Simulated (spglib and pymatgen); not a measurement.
## Sr4GaSn3: one structure

Sr$_{4}$GaSn$_{3}$: orthorhombic, a = 4.5992 Å, b = 4.9866 Å, c = 12.1183 Å, α = 90.00°, β = 90.00°, γ = 90.00°.

Task: Compute d for (-2 0 3) and (221) and their interplanar angle.

Result: d(-2 0 3) = 1.998 Å, d(221) = 1.674 Å, angle between normals 124.4°; both lie in the zone [-3 4 -2].

Task: Compute d for (031) and (-1 0 1) and their interplanar angle.

Result: d(031) = 1.647 Å, d(-1 0 1) = 4.300 Å, angle between normals 87.2°; both lie in the zone [3 -1 3].

Task: Give the spacings of the planes (-2 3 -1) and (110) and the angle between them.

Result: d(-2 3 -1) = 1.339 Å, d(110) = 3.381 Å, angle between normals 83.2°; both lie in the zone [1 -1 -5].

The structure is the DFT-relaxed one (GGA, GGA+U or r2SCAN) of Materials Project entry mp-1218328. By spglib and pymatgen, symprec 0.01 Å.
